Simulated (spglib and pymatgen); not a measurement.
A powder of Hf$_{6}$Ga$_{16}$Co$_{7}$ is cubic.

Simulated powder pattern, Cu Kα, λ = 1.54184 Å (kinematic, ideal powder, no thermal factors, no anomalous dispersion; the 18 strongest lines at most, above 1 %, up to 2θ = 90°):

```json
[
 {"2θ (°)": "12.76", "I/Imax (%)": "8.6"},
 {"2θ (°)": "25.69", "I/Imax (%)": "13"},
 {"2θ (°)": "32.49", "I/Imax (%)": "22"},
 {"2θ (°)": "36.65", "I/Imax (%)": "33"},
 {"2θ (°)": "38.96", "I/Imax (%)": "100"},
 {"2θ (°)": "42.57", "I/Imax (%)": "87"},
 {"2θ (°)": "45.29", "I/Imax (%)": "24"},
 {"2θ (°)": "54.56", "I/Imax (%)": "8.6"},
 {"2θ (°)": "59.07", "I/Imax (%)": "20"},
 {"2θ (°)": "61.78", "I/Imax (%)": "7.5"},
 {"2θ (°)": "63.38", "I/Imax (%)": "7.5"},
 {"2θ (°)": "65.99", "I/Imax (%)": "27"},
 {"2θ (°)": "67.53", "I/Imax (%)": "14"},
 {"2θ (°)": "71.56", "I/Imax (%)": "7.8"},
 {"2θ (°)": "72.06", "I/Imax (%)": "11"},
 {"2θ (°)": "79.37", "I/Imax (%)": "20"},
 {"2θ (°)": "81.76", "I/Imax (%)": "6.7"},
 {"2θ (°)": "83.19", "I/Imax (%)": "16"}
]
```

What lattice and cell parameters give these lines?

Centring F, a = b = c = 12.0128 Å, α = β = γ = 90.00°. Lines: 12.76° (111), 25.69° (222), 32.49° (331), 36.65° (422), 38.96° (511)+(333), 42.57° (440), 45.29° (600)+(442), 54.56° (551)+(711), 59.07° (731)+(553), 61.78° (800), 63.38° (733), 65.99° (822)+(660), 67.53° (555)+(751), 71.56° (753)+(911), 72.06° (842), 79.37° (933)+(771), 81.76° (862)+(10 2 0), 83.19° (773)+(951). The structure behind the pattern has space group Fm-3m (No. 225); the lines alone need not fix it.

Coordinates from mp-1193188 of the Materials Project (computed, not measured). (spglib and pymatgen; tolerance 0.01 Å.)
